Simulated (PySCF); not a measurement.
Gas-phase reaction: 3 GeH4 + 2 SiH3 + Si = 3 H3SiGeH3

Method: PySCF energies plus ideal-gas RRHO corrections (1 bar). † marks an energy on the PBE0/def2-TZVP geometry and frequencies; other levels use their own. MP2 freezes the core. 6-31G* has spherical d functions here. Open shells (unrestricted): SiH3 (multiplicity 2), Si (multiplicity 3, electronic degeneracy 9); the rest are closed-shell singlets. Spin-orbit splitting is ignored; it lowers the true energy and changes the entropy of Si. B3LYP is the form with VWN-RPA correlation. Ge: all electrons, no relativistic terms. MP2 isn't extrapolated to the basis-set limit; its ΔH°(298 K) is -692.7 kJ in def2-SVP and -748.8 kJ in def2-TZVPP. The harmonic model lacks anharmonicity and excited electronic states, which grow with temperature; levels with a mode under 35 cm⁻¹ are left out. Internal rotation in H3SiGeH3 is treated as a harmonic vibration of one conformer, which makes the entropy rough.

```tsv
level	ΔE electronic, kJ	ΔH°(298 K), kJ	ΔS°(298 K), J/K	ΔG°(1800 K), kJ
B3LYP/6-31G*	-735	-714	-376	-84
B3LYP/def2-TZVP†	-734	-715	-376	-86
BLYP/def2-TZVP†	-713	-694	-376	-65
HF/def2-TZVP†	-564	-545	-376	85
MP2/def2-TZVPP†	-768	-749	-376	-120
PBE/def2-SVP	-768	-749	-374	-126
PBE/def2-TZVP†	-769	-750	-376	-121
PBE0/def2-SVP†	-765	-746	-376	-117
PBE0/def2-TZVP	-772	-753	-376	-124
LDA/def2-TZVP†	-884	-865	-376	-236
ωB97M-V/def2-TZVP†	-788	-769	-376	-140
```
ΔH° is lowest at LDA/def2-TZVP† and highest at HF/def2-TZVP†. No reference value is set beside these.
